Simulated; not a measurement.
System: SiF, net charge 0, doublet state. 
Coordinates optimised at B3LYP-D3(BJ)/def2-TZVP:
SMILES: F[Si]
```xyz
2

Si     0.0000     0.0000    -0.6335
F      0.0000     0.0000     0.9854
```
Charge 0, spin multiplicity 2.

Property: atomisation energy (electronic, to ground-state atoms), in kJ/mol. Correlated levels leave the core frozen unless marked. Open shells are spin-unrestricted. No spin-orbit coupling. Non-relativistic. The coupled-cluster limit lacks core correlation, which all-electron functionals hold. CBS(X,Y): correlation extrapolated as X^-3; Hartree-Fock from the larger set (for Q and 5 zeta extrapolated as (X+1)exp(-9√X)). The bracket is a focal-point correction in the basis named.

```csv
level,program,atomisation energy (kJ/mol)
HF/cc-pV(T+d)Z,unnamed code,407.0
PBE0/STO-3G,unnamed code,553.3
PBE0-D3(BJ)/def2-TZVP,unnamed code + dftd3,577.8
BHLYP-D4/def2-TZVPD,unnamed code + dftd4,556.2
r2SCAN0/def2-TZVPD,unnamed code,563.1
wB97X-V/def2-TZVPD,unnamed code,595.6
PBE-QIDH/def2-TZVPD,unnamed code,574.7
MP2/aug-cc-pV(D+d)Z,unnamed code,570.4
SCS-MP2/def2-TZVPPD,unnamed code,585.6
SCS-MP2/def2-QZVPPD,unnamed code,599.0
CCSD/aug-cc-pV(D+d)Z,unnamed code,529.2
CCSD/def2-SVPD,unnamed code,526.6
CCSD(T)/STO-3G,unnamed code,416.8
"RI-MP2/CBS(def2-TZVPPD,def2-QZVPPD)+[CCSD(T)-MP2]/def2-QZVPPD",unnamed code,591.3
"CCSD(T)/CBS(cc-pV(Q+d)Z,cc-pV(5+d)Z)",unnamed code,595.0
```
